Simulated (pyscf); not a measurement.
PySCF, gas phase, ωB97X-D3(BJ)/def2-SVP geometries. MP2 and CC: frozen core, UHF for open shells. ΔMP2 is the change of the MP2 total energy from the triple- to the quadruple-zeta basis.

SMILES: [TeH][AlH2]
```xyz
5

Al    -0.0145    -0.6010     0.4222
Te     1.7817     0.2474    -1.0879
H      0.3358    -0.9552     1.9226
H     -1.4581    -0.7495    -0.2070
H      2.9117     0.1569     0.1216
```

Q: What is the homolytic dissociation enthalpy (298 K, CCSD(T)/def2-TZVPP + ΔMP2(QZVPP)) of the Al–Te bond of H₂Al–TeH, to AlH₂• + TeH•?

A: Al–Te to AlH₂• + TeH•: 78.3 kcal/mol. The radicals are drawn with the spin at the cut bond; how far it spreads was not checked. The CCSD(T) − MP2 part came from the unnamed code, without density fitting, on the same reference. The frozen core leaves the outer d or s,p core shells of the metals and heavy elements correlated in the MP2 and CC values, and def2-TZVPP describes them poorly, which can shift differences by a few kcal/mol. Left out: the spin-orbit lowering of TeH, which is large for Br, Se, Te and I. Elements past Kr carry the def2 core potentials, without spin-orbit coupling.
